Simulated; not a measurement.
# Ba2Ge (model cell, started as cuprite): a soft mode frozen in, part 2 of 3

Which phase does Ba2Ge (model cell, started as cuprite) fall into along its unstable mode, and how much energy does it gain?

DFT PBEsol, scalar-relativistic, plane waves, PAW.

So far, highest frequency on the path or at a solved wavevector (cm⁻¹): step 2 (phonons on a q mesh) 155. Also lowest frequency on the path (cm⁻¹): step 2 -62.0.

The structure was built from a prototype and need not be the compound's stable phase.

## Step 6: Relaxing from the distorted cell

Starting from the lowest point found, all atoms and the cell are let go, so that strain and other modes of the same symmetry can join in.

Contents of input.yaml:

```yaml
crystal:
  lattice:
    - [7.1039125546, 0.0, 0.0]
    - [0.0, 7.1039125546, 0.0]
    - [0.0, 0.0, 7.1039125546]
  atoms:
    - { symbol: Ge, position: [-0.0844604991, 0.0, 0.0] }
    - { symbol: Ge, position: [0.4155395009, 0.5, 0.5] }
    - { symbol: Ba, position: [0.272334887, 0.2076295999, 0.2076295999] }
    - { symbol: Ba, position: [0.772334887, 0.7076295999, 0.2923704001] }
    - { symbol: Ba, position: [0.772334887, 0.2923704001, 0.7076295999] }
    - { symbol: Ba, position: [0.272334887, 0.7923704001, 0.7923704001] }
kpoints:
  mp_grid: { grid: [6, 6, 6] }
hamiltonian:
  xc: pbesol
scf:
  occupations: { method: methfessel_paxton, width: 0.2 }
output:
  forces: true
  stress: true
  eigenvalues: true
relax:
  adjacent_minimum: "off"
  f_tol: 0.002
  max_steps: 120
  cell: { stress_tol: 0.03 }
```

The run is started by

```bash
$ dft run input.yaml --threads 8 --pin off --max-ram 14336MiB --backend cpu --events-out ev --progress --plain --runs-dir out
```

Numbers of over 12 decimals in the logs are rounded to 6 here.

What it wrote:

```text
[...]
Crystal: 6 atoms, lattice volume = 358.503 Å³
Basis set: ecut = 420 eV, 6979 PW (Γ), exchange–correlation on 96×96×96 points (8 copies of the dense FFT grid, shifted against one another)
Bands: 41, of which v1, the nominal top of the filled ones, is band 34 counted from 1 (33 counted from 0)
Symmetry: 8 space group operations
[...]
k-points: 40 of 216 (time reversal used)
[...]
SCF iter   1: F=—  HF=-31957.296700 eV  |F-HF|=—  |Δ(HF+E_count)|=         —  Δρ=2.11e-3  dr2=2.73e-2  ethr=1.77e-3  ⟨swp⟩=9.2  Hψ=7741  notcnv=0
[...]
SCF iter   9: F=-31957.293857 eV  HF=-31957.293857 eV  |F-HF|=6.04e-10  |Δ(HF+E_count)|=   1.03e-9  S|Δr|=    0.00e0  Δρ=1.10e-6  dr2=8.99e-9  ethr=1.47e-10  ⟨swp⟩=7.7  Hψ=7799  notcnv=0
SCF 1 converged in 9 iterations: F = -31957.293857 eV  dr2 = 8.99e-9
[...]
relax step   1: F+E_penalty+E_count = -31957.29385673 eV  Δ(F+E_penalty+E_count) = +0.000e0 eV  max|allowed force component| = 1.995e-1 eV/Å  Δτ_max = 0.0000 Å  P = -1.356 GPa  Ω = 358.503 Å³  (9 SCF iters, dr2 threshold 1.00e-7 eV, accepted)
Crystal: 6 atoms, lattice volume = 328.673 Å³
Basis set: ecut = 420 eV, 6435 PW (Γ), exchange–correlation on 96×96×96 points (8 copies of the dense FFT grid, shifted against one another)
[...]
SCF iter   8: F=-31957.840379 eV  HF=-31957.840379 eV  |F-HF|=2.89e-8  |Δ(HF+E_count)|=   2.96e-7  S|Δr|=    0.00e0  Δρ=5.09e-6  dr2=2.32e-7  ethr=8.82e-10  ⟨swp⟩=10.0  Hψ=9741  notcnv=0
SCF 2 converged in 8 iterations: F = -31957.840379 eV  dr2 = 2.32e-7
[...]
relax step   2: F+E_penalty+E_count = -31957.84037916 eV  Δ(F+E_penalty+E_count) = -5.465e-1 eV  max|allowed force component| = 4.597e-1 eV/Å  Δτ_max = 0.1576 Å  P = -1.125 GPa  Ω = 328.673 Å³  energy of the carried Pulay correction = +6.089e-4 eV  (8 SCF iters, dr2 threshold 6.00e-7 eV, accepted)
Crystal: 6 atoms, lattice volume = 309.979 Å³
Basis set: ecut = 420 eV, 6065 PW (Γ), exchange–correlation on 96×96×96 points (8 copies of the dense FFT grid, shifted against one another)
[...]
SCF iter   8: F=-31958.337552 eV  HF=-31958.337552 eV  |F-HF|=1.74e-8  |Δ(HF+E_count)|=   4.22e-7  S|Δr|=    0.00e0  Δρ=4.26e-6  dr2=1.48e-7  ethr=8.82e-10  ⟨swp⟩=9.8  Hψ=9773  notcnv=0
SCF 3 converged in 8 iterations: F = -31958.337552 eV  dr2 = 1.48e-7
relax step   3: F+E_penalty+E_count = -31958.33755167 eV  Δ(F+E_penalty+E_count) = -4.972e-1 eV  max|allowed force component| = 5.879e-1 eV/Å  Δτ_max = 0.1334 Å  P = -0.877 GPa  Ω = 309.979 Å³  energy of the carried Pulay correction = +1.018e-3 eV  (8 SCF iters, dr2 threshold 6.00e-7 eV, accepted)
[... from here on, the SCF cycles and remarks between the steps are left out ...]
relax step   4: F+E_penalty+E_count = -31958.88400806 eV  Δ(F+E_penalty+E_count) = -5.465e-1 eV  max|allowed force component| = 6.057e-1 eV/Å  Δτ_max = 0.1530 Å  P = -0.616 GPa  Ω = 293.818 Å³  energy of the carried Pulay correction = +1.391e-3 eV  (8 SCF iters, dr2 threshold 6.00e-7 eV, accepted)
relax step   5: F+E_penalty+E_count = -31959.32714437 eV  Δ(F+E_penalty+E_count) = -4.431e-1 eV  max|allowed force component| = 2.305e-1 eV/Å  Δτ_max = 0.1950 Å  P = -0.373 GPa  Ω = 282.580 Å³  energy of the carried Pulay correction = +1.662e-3 eV  (8 SCF iters, dr2 threshold 6.00e-7 eV, accepted)
relax step   6: F+E_penalty+E_count = -31959.33856330 eV  Δ(F+E_penalty+E_count) = -1.142e-2 eV  max|allowed force component| = 2.097e-1 eV/Å  Δτ_max = 0.0978 Å  P = +1.448 GPa  Ω = 265.757 Å³  energy of the carried Pulay correction = +2.085e-3 eV  (7 SCF iters, dr2 threshold 6.00e-7 eV, accepted)
relax step   7: F+E_penalty+E_count = -31959.41206960 eV  Δ(F+E_penalty+E_count) = -7.351e-2 eV  max|allowed force component| = 4.388e-2 eV/Å  Δτ_max = 0.0342 Å  P = +0.130 GPa  Ω = 279.922 Å³  energy of the carried Pulay correction = +1.727e-3 eV  (7 SCF iters, dr2 threshold 6.00e-7 eV, accepted)
relax step   8: F+E_penalty+E_count = -31959.42325063 eV  Δ(F+E_penalty+E_count) = -1.118e-2 eV  max|allowed force component| = 3.888e-2 eV/Å  Δτ_max = 0.0205 Å  P = +0.114 GPa  Ω = 282.064 Å³  energy of the carried Pulay correction = +1.674e-3 eV  (8 SCF iters, dr2 threshold 1.99e-7 eV, accepted)
relax step   9: F+E_penalty+E_count = -31959.43354169 eV  Δ(F+E_penalty+E_count) = -1.029e-2 eV  max|allowed force component| = 2.693e-3 eV/Å  Δτ_max = 0.0271 Å  P = -0.005 GPa  Ω = 286.871 Å³  energy of the carried Pulay correction = +1.557e-3 eV  (9 SCF iters, dr2 threshold 1.30e-7 eV, accepted)
relax step  10: F+E_penalty+E_count = -31959.43442691 eV  Δ(F+E_penalty+E_count) = -8.852e-4 eV  max|allowed force component| = 1.696e-3 eV/Å  Δτ_max = 0.0067 Å  P = +0.004 GPa  Ω = 287.700 Å³  energy of the carried Pulay correction = +1.537e-3 eV  (8 SCF iters, dr2 threshold 2.49e-8 eV, accepted)
relax step  11: F+E_penalty+E_count = -31959.43450264 eV  Δ(F+E_penalty+E_count) = -7.573e-5 eV  max|allowed force component| = 1.770e-4 eV/Å  Δτ_max = 0.0023 Å  P = +0.001 GPa  Ω = 288.119 Å³  energy of the carried Pulay correction = +1.527e-3 eV  (9 SCF iters, accepted)
Basis set: ecut = 420 eV, 5619 PW (Γ), exchange–correlation on 80×100×100 points (8 copies of the dense FFT grid, shifted against one another)
[...]
SCF iter   9: F=-31959.433548 eV  HF=-31959.433548 eV  |F-HF|=0.00e0  |Δ(HF+E_count)|=  7.28e-12  S|Δr|=    0.00e0  Δρ=5.64e-8  dr2=1.07e-11  ethr=1.00e-12  ⟨swp⟩=6.2  Hψ=7558  notcnv=0
SCF 12 converged in 9 iterations: F = -31959.433548 eV  dr2 = 1.07e-11
relax step  12: F+E_penalty+E_count = -31959.43354819 eV  Δ(F+E_penalty+E_count) = +9.544e-4 eV  max|allowed force component| = 1.770e-4 eV/Å  Δτ_max = 0.0000 Å  P = +0.001 GPa  Ω = 288.119 Å³  stress off target by 2.54e-3 GPa  SCF on the basis re-selected at this cell (its energy is not comparable with the rows above)  (9 SCF iters)
basis re-selected at this cell: Δ(F+E_penalty+E_count) = +9.544e-4 eV, ΔP = -0.000 GPa vs the last step (what re-selecting the basis moved, of the pressure what is left beyond the Pulay correction that the steps carried, after the strain that the cell walked since its last selection, with what the two solves' SCF thresholds leave and, on support functions, any second-order correction that the steps lacked; it is no measure of the basis error at this ecutwfc). The dense FFT grid was sized anew with the basis: this SCF ran on 40×50×50 points, the steps before it on 48×48×48, so part of this shift can come from that change (see relax.cell in the input reference). [rest of the remark cut]
SCF converged after 9 iterations
[...]
Free energy (F): -31959.433548 eV
[...]
Internal energy: -31959.447136 eV  (E = F + TS)
E sigma→0 (E₀):  -31959.436945 eV
Entropy (-TS):   0.013588 eV (2.265 meV/atom)
Fermi energy:    5.948658 eV
[...]
--- Forces (eV/Å), atoms counted from 1 ---
  atom   1  Ge    -0.00017702    -0.00000000     0.00000000
  atom   2  Ge    -0.00017702    -0.00000000    -0.00000000
  atom   3  Ba     0.00008851     0.00001734     0.00001734
  atom   4  Ba     0.00008851     0.00001734    -0.00001734
  atom   5  Ba     0.00008851    -0.00001734     0.00001734
  atom   6  Ba     0.00008851    -0.00001734    -0.00001734
  max |Σ_I F_I| component: 2.44e-8 eV/Å
--- Stress (GPa, compression-positive) ---
       -0.002542       0.000000       0.000000
        0.000000       0.002148       0.000000
        0.000000       0.000000       0.002148
  P = ⅓ Tr σ = 0.0006 GPa (0.006 kbar)
--- Band table (eV; the first three rows and the last of 40) ---
  k-point 0: bands = [... 30 lower, 4.7204, 5.0732, 5.7833, 5.7833, 6.0318, 6.7026, 6.8835, 7.3536, ... 3 higher]
  k-point 1: bands = [... 30 lower, 4.7822, 5.0775, 5.6490, 5.8556, 5.8879, 6.7618, 6.8221, 7.3571, ... 3 higher]
  k-point 2: bands = [... 30 lower, 4.9610, 5.0474, 5.3720, 5.5719, 6.1441, 6.7126, 6.9062, 7.4368, ... 3 higher]
  k-point 39: bands = [... 30 lower, 5.1156, 5.1157, 5.7740, 5.7740, 6.8593, 6.8593, 6.9685, 6.9685, ... 3 higher]
--- Relaxed structure (11 steps of the walk, 11 accepted, 1 SCFs on fresh bases) ---
  F+E_penalty+E_count = -31959.43354819 eV   max|allowed force component| = 1.770e-4 eV/Å   (the final SCF, on the basis selected at the relaxed cell)
  cell:  # Å, volume = 288.1193 Å³
    - [5.412081, 0, 0.0]
    - [0, 7.296323, 0]
    - [0.0, 0, 7.296323]
  atoms:
    - { symbol: Ge, position: [-0.179924, -4.527739355346615e-19, -1.2209634216665037e-19] }
    - { symbol: Ge, position: [0.320076, 0.500000, 0.500000] }
    - { symbol: Ba, position: [0.320067, 0.184755, 0.184755] }
    - { symbol: Ba, position: [0.820067, 0.684755, 0.315245] }
    - { symbol: Ba, position: [0.820067, 0.315245, 0.684755] }
    - { symbol: Ba, position: [0.320067, 0.815245, 0.815245] }
```

It took 86 s on 8 threads of Arm Neoverse V2, shared host; peak memory 1.2 GiB.

The steps of the relaxation:

```
step  energy less that of the first step (eV)  largest force component (eV/Å)  pressure (GPa)  volume (Å³)
   1                                   0.0000                          0.1995           -1.36       358.50
   2                                  -0.5465                          0.4597           -1.13       328.67
   3                                  -1.0437                          0.5879           -0.88       309.98
   4                                  -1.5902                          0.6057           -0.62       293.82
   5                                  -2.0333                          0.2305           -0.37       282.58
   6                                  -2.0447                          0.2097            1.45       265.76
   7                                  -2.1182                          0.0439            0.13       279.92
   8                                  -2.1294                          0.0389            0.11       282.06
   9                                  -2.1397                          0.0027            0.00       286.87
  10                                  -2.1406                          0.0017            0.00       287.70
  11                                  -2.1406                          0.0002            0.00       288.12
 12*                                  -2.1397                          0.0002            0.00       288.12
```

Relaxation steps marked * repeat the geometry before them on a plane-wave basis chosen anew for their cell, so energy and pressure can jump there.

The run keeps the 8 symmetry operations that it works with, so distortions that break them were not tested.

```
     cell as run  before  after   change
           a (Å)   7.104  5.412  -23.8 %
           b (Å)   7.104  7.296   +2.7 %
           c (Å)   7.104  7.296   +2.7 %
volume (Å³/atom)   59.75  48.02  -19.6 %
```

The atoms that moved most (Å, as changes of fractional coordinates times the final cell):

| atom | dx | dy | dz | length |
| --- | --- | --- | --- | --- |
| Ge2 | -0.517 | 0.000 | 0.000 | 0.517 |
| Ge1 | -0.517 | 0.000 | 0.000 | 0.517 |
| Ba6 | 0.258 | 0.167 | 0.167 | 0.350 |
| Ba4 | 0.258 | -0.167 | 0.167 | 0.350 |
| Ba5 | 0.258 | 0.167 | -0.167 | 0.350 |
| Ba3 | 0.258 | -0.167 | -0.167 | 0.350 |

Final coordinates:

```cif
data_structure
_symmetry_space_group_name_H-M 'P 1'
_symmetry_Int_Tables_number 1
_cell_length_a 5.4121
_cell_length_b 7.2963
_cell_length_c 7.2963
_cell_angle_alpha 90.000
_cell_angle_beta 90.000
_cell_angle_gamma 90.000
_cell_volume 288.12
loop_
_atom_site_label
_atom_site_type_symbol
_atom_site_fract_x
_atom_site_fract_y
_atom_site_fract_z
_atom_site_occupancy
Ge1 Ge 0.82008 0.00000 0.00000 1
Ge2 Ge 0.32008 0.50000 0.50000 1
Ba3 Ba 0.32007 0.18475 0.18475 1
Ba4 Ba 0.82007 0.68475 0.31525 1
Ba5 Ba 0.82007 0.31525 0.68475 1
Ba6 Ba 0.32007 0.81525 0.81525 1
```

This step gave:

```
pressure        : 5.85e-4 GPa
volume per atom : 48.02 Å³
```

The distorted start has space group P4_2nm; the relaxation ends in P4_2/mnm.

## Step 7: The new phase in its own primitive cell

The relaxed structure is symmetrised, reduced to its primitive cell and relaxed tightly, as its phonons need.

Contents of input.yaml:

```yaml
crystal:
  lattice:
    - [7.2963232684, 0.0, 0.0]
    - [0.0, 7.2963232684, 0.0]
    - [0.0, 0.0, 5.4120806191]
  atoms:
    - { symbol: Ge, position: [0.0, 0.0, 0.5] }
    - { symbol: Ge, position: [0.5, 0.5, 0.0] }
    - { symbol: Ba, position: [0.1847547297, 0.1847547297, 0.0] }
    - { symbol: Ba, position: [0.6847547297, 0.3152452703, 0.5] }
    - { symbol: Ba, position: [0.3152452703, 0.6847547297, 0.5] }
    - { symbol: Ba, position: [0.8152452703, 0.8152452703, 0.0] }
kpoints:
  mp_grid: { grid: [6, 6, 8] }
hamiltonian:
  xc: pbesol
scf:
  occupations: { method: methfessel_paxton, width: 0.2 }
output:
  forces: true
  stress: true
  eigenvalues: true
relax:
  adjacent_minimum: "off"
  f_tol: 0.001
  max_steps: 60
  cell: { stress_tol: 0.01 }
```

What it wrote:

```text
[...]
Crystal: 6 atoms, lattice volume = 288.119 Å³
Basis set: ecut = 420 eV, 5619 PW (Γ), exchange–correlation on 100×100×80 points (8 copies of the dense FFT grid, shifted against one another)
Bands: 41, of which v1, the nominal top of the filled ones, is band 34 counted from 1 (33 counted from 0)
Symmetry: 16 space group operations
[...]
k-points: 50 of 288
[...]
cell:  # Å, volume = 288.1377 Å³
    - [7.296664, 0.0, 0.0]
    - [0.0, 7.296664, 0.0]
    - [0.0, 0.0, 5.411921]
  atoms:
    - { symbol: Ge, position: [0, 0, 0.5] }
    - { symbol: Ge, position: [0.5, 0.5, 0.0] }
    - { symbol: Ba, position: [0.184726, 0.184726, 0.0] }
    - { symbol: Ba, position: [0.684726, 0.315274, 0.5] }
    - { symbol: Ba, position: [0.315274, 0.684726, 0.5] }
    - { symbol: Ba, position: [0.815274, 0.815274, 0.0] }
[key lines of the parts left out:]
SCF converged after 8 iterations
Free energy (F): -31959.433835 eV
Fermi energy:    5.949721 eV
P = ⅓ Tr σ = -0.0006 GPa (-0.006 kbar)
```

Run time: 14 s. Hardware: 8 threads; peak memory 1.2 GiB; 1.8 min of CPU time.

Little changed from the start: no atom moved by 0.005 Å and no cell edge by 0.1 %.

Numbers from this step:

* pressure: -5.70e-4 GPa

The largest force component left is 0.30 meV/Å and the pressure is -0.001 GPa, within the tolerances set. The cell now holds 48.02 Å³/atom.

[end of part 2 of 3]

[Logs are printed without paths, hosts, clocks, repeated set-up lines and the standing remarks that a program may print on its own settings, such as how far it seeks lower states.]

[Hosts, paths, dates, database ids (printed as entryN), source tags and the programs' standing remarks are cut or masked in the printed files.]
